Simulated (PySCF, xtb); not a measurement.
Si(Me)(SiH3) (CH6Si2), SMILES C[Si][SiH3] (connectivity only; charge and spin as stated), neutral, multiplicity 1.

GFN2-xTB run with xtb 6.7.1 at its own geometry gives an orbital gap of 1.76 eV and a dipole moment of 1.57 D.

Coordinates come from a ωB97X-D3(BJ)/def2-SVP optimisation.

**Question.** What does PySCF with ωB97X/def2-TZVPD give? (An estimate is asked for; the answer gives what the named calculation found.)

**Answer.** gap 7.55 eV (levels -8.32 and -0.77 eV), dipole 1.11 D.
